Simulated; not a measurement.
**Formation energies oxides**

Each is the energy of the compound less that of its elements in their usual solids (graphite, black P, α-B, solid Br, I and Hg) or diatomic gases, per atom. Values in eV/atom.

All numbers come from an electronic-structure code, plane waves with PAW, its PAW set soft_1, cutoff 420 eV, 500 eV for r2SCAN. The structures are at rest with PBE; other levels are single points on them. Neutral cells; Fermi-Dirac smearing of at most 0.10 eV in the solids, energies taken to zero width. The lattices are those relaxed with PBE, so at other levels the solids can be strained, which adds to the spread. A dispersion term (D3(BJ), or D4 for r2SCAN) was computed beside these levels and is taken off wherever the name lacks it. Space groups of crystals are read within 0.01 Å. Nuclei at rest; no vibrational terms. Cells are local rest points, mostly with their start's symmetry. The runs are scalar-relativistic, without spin-orbit coupling. The d electrons get no Hubbard U. † marks rows with a model cell or a structure that isn't matched here to a measured phase.

| system | r2SCAN | PBEsol | LDA |
|---|---|---|---|
| YSiNO2 (P4/mmm) † | -2.53 | -2.43 | -2.71 |
| Hf2O3 (P-4m2) † | -3.15 | -2.94 | -3.22 |
| BaTiO3 (R3m); no spin | -3.41 | -3.22 | -3.49 |
| SrNbO3 (cubic perovskite); no spin † | -3.09 | -2.92 | -3.20 |

Over these rows alone:
- PBEsol less r2SCAN: mean 0.16, median 0.18, from 0.10 to 0.20 eV/atom.
- LDA less r2SCAN: mean -0.11, median -0.10, from -0.18 to -0.07 eV/atom.

The four rows are a draw from the systems computed at all these levels, not a survey.
